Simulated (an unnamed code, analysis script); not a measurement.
## SrMn2As2: E(M) from dE/dM

For SrMn2As2, rebuild E(M) from the holding fields alone, and find where a free run should settle.

Main program and level: unnamed code; PBEsol, PAW set soft_1 (files made for PBE).

## (1) Starting point

It takes space group P-3m1 (No. 164, trigonal). The conventional cell has a = 4.076 Å, b = 4.076 Å, c = 7.351 Å, α = 90.00°, β = 90.00°, γ = 120.00°. Sr has 6 As at 3.14 Å nearest. Mn has 4 As at 2.43 to 2.48 Å nearest. Nearest to As lie 4 Mn at 2.43 to 2.48 Å and 3 Sr at 3.14 Å. Farther neighbours are not listed.

As a file:

```cif
data_structure
_symmetry_space_group_name_H-M 'P-3m1'
_symmetry_Int_Tables_number 164
_cell_length_a 4.0763
_cell_length_b 4.0763
_cell_length_c 7.3515
_cell_angle_alpha 90.000
_cell_angle_beta 90.000
_cell_angle_gamma 120.000
_cell_volume 105.79
loop_
_atom_site_label
_atom_site_type_symbol
_atom_site_symmetry_multiplicity
_atom_site_Wyckoff_symbol
_atom_site_fract_x
_atom_site_fract_y
_atom_site_fract_z
_atom_site_occupancy
Sr1 Sr 1 a 0.00000 0.00000 0.00000 1
Mn1 Mn 2 d 0.66667 0.33333 0.38768 1
As1 As 2 d 0.66667 0.33333 0.71796 1
```

The cell comes from the Materials Project, a database of computed structures, and the real compound, where it exists, may take another one.

The cell of this run holds 5 atoms, 2 of them with a starting moment; values «a cell» refer to the cell of the run in question.

## (2) One of the runs

The input, input.yaml:

```yaml
crystal:
  lattice:
    - [4.0763099881, 0.0, 0.0]
    - [-2.0381549941, 3.5301880034, 0.0]
    - [0.0, 0.0, 7.351467]
  atoms:
    - { symbol: Sr, position: [0.0, 0.0, 0.0] }
    - { symbol: Mn, position: [0.66666667, 0.33333333, 0.387683], spin: 0.409 }
    - { symbol: Mn, position: [0.33333333, 0.66666667, 0.612317], spin: 0.409 }
    - { symbol: As, position: [0.66666667, 0.33333333, 0.717957] }
    - { symbol: As, position: [0.33333333, 0.66666667, 0.282043] }
magnetization:
  spin_polarized: true
  initial_magnetization: 0.818
  spin_locking: { lock_magnetization: hard }
kpoints:
  mp_grid: { grid: [11, 11, 6] }
hamiltonian:
  xc: pbesol
  pseudopotentials: { kind: paw, paw: { folder: soft_1 }, xc_functional: pbe }
scf:
  occupations: { method: fermi_dirac, width: 0.05 }
  max_iter: 120
  convergence: { dr2_threshold: 1.0e-08 }
  lower_state_search: "off"
basis:
  ecutwfc: 420.0
```

Command:

```
> dft run input.yaml --threads 1 --pin off --max-ram 2560MiB --backend cpu --events-out ev --progress --plain --runs-dir out
```

Numbers of over 12 decimals in the logs are rounded to 6 here.

The log of the run:

```text
Engine: dft, aarch64-unknown-linux-gnu
Pseudopotentials: kind: paw
Pseudopotential: Sr, paw, valence charge 10, recommended cutoff 420 eV (normal), soft_1/Sr.paw
Pseudopotential: Mn, paw, valence charge 15, recommended cutoff 420 eV (normal), soft_1/Mn.paw
Pseudopotential: As, paw, valence charge 15, recommended cutoff 420 eV (normal), soft_1/As.paw
Functional definition: PBEsol
[...]
E_nonlocal   = 372.200966
  E_hartree    = 5001.631439
  E_xc         = -528.822199
  E_vxc        = -579.085768  (∫ρ·V_xc dr)
  E_paw        = -9179.662051  (= ΣΔE_a)
  E_vpaw       = -972.469796  (= ΣTr[D̂ρ^β])
  E_aug_tail   = 0.000156  (compensation charges beyond the density's cutoff)
  E_ewald      = -6574.171872
  E_core_change = 2.406510  (= ΣΔE_core)
  E_smearing   = -0.076700  (= −TS)
  E_closure    = 0.000000  (closes the sum)
  Σ components = -20856.785499   (vs F -20856.785499, Δ=0.00e0)
[key lines of the parts left out:]
SCF converged after 17 iterations
Magnetization: 0.8180 μB (35.4090 up, 34.5910 down)
Free energy (F): -20856.785499 eV
Fermi energy:    10.360098 (↑ 10.231379, ↓ 10.488818) eV
```

Wall time 56 s (1 thread of Arm Neoverse V2, shared host); peak memory 0.71 GiB.

## (3) The table

The runs differ in the fixed total moment M alone. Energies count from a run without spin. The field is B = (E_F↑ − E_F↓)/2μB.

| M (μB a cell) | E (meV a cell) | B (T) |
| --- | --- | --- |
| 0.818 | -53.41 | -2224 |
| 1.636 | -205.82 | -4164 |
| 2.454 | -436.24 | -5329 |
| 3.272 | -681.36 | -4811 |
| 4.09 | -883.05 | -3611 |
| 4.908 | -1011.47 | -1809 |
| 5.726 | -1050.81 | 141 |
| 6.544 | ? | 1873 |
| 7.362 | -872.20 | 3613 |

Wanted: E at M = 6.544 μB.

## (4) The relation

Moving δN electrons from the down to the up channel costs (E_F↑ − E_F↓) δN and raises M by 2 μB δN, so dE/dM = (E_F↑ − E_F↓)/2μB = B, and one tesla is 0.05788 meV per μB. Between neighbours the trapezoid rule gives ΔE ≈ ½ (B₁ + B₂) ΔM × 0.05788:

| from M | to M | ΔE by the rule (meV) | ΔE of the runs (meV) |
| --- | --- | --- | --- |
| 0.818 | 1.636 | -151.24 | -152.41 |
| 1.636 | 2.454 | -224.75 | -230.42 |
| 2.454 | 3.272 | -240.05 | -245.12 |
| 3.272 | 4.09 | -199.38 | -201.69 |
| 4.09 | 4.908 | -128.31 | -128.42 |
| 4.908 | 5.726 | -39.49 | -39.34 |
| 5.726 | 6.544 | 47.69 | ? |
| 6.544 | 7.362 | 129.89 | ? |

So E(6.544) ≈ -1050.81 + ½ × (141 + 1873) × 0.818 × 0.05788 = -1003 meV.

## (5) Where the field vanishes

B changes sign from negative to positive between 4.908 and 5.726 μB, a minimum of E. Linear interpolation puts B = 0 at M = 4.908 + 1809 × 0.818 / 1950 = 5.67 μB.

## (6) Summary of results

- predicted energy: -1003 meV
- computed energy: -1004 meV
- moment at B = 0, by hand and by a free run: 5.67 and 5.66 μB

The rule predicts -1003 meV, and the run gave -1004 meV; the trapezoid rule takes B as linear between the points. A free run settled at 5.66 μB, against 5.67 μB by hand. Only parallel starts were used; spin–orbit coupling and spin fluctuations are left out. Energies are free energies at a smearing of 0.05 eV, and with partly filled levels differences shift, at times strongly, as the smearing goes to zero. In doubt: the program's search for lower states was switched off, so a lower magnetic state than those reached may exist.

[Logs and program files are shortened in this print: banners, set-up blocks, solver, clock and traceback lines can be left out without a mark of their own.]

[Logs are printed without paths, hosts, clocks, repeated set-up lines and the standing remarks that a program may print on its own settings, such as how far it seeks lower states.]

[Hosts, paths, dates, database ids (printed as entryN), source tags and the programs' standing remarks are cut or masked in the printed files.]
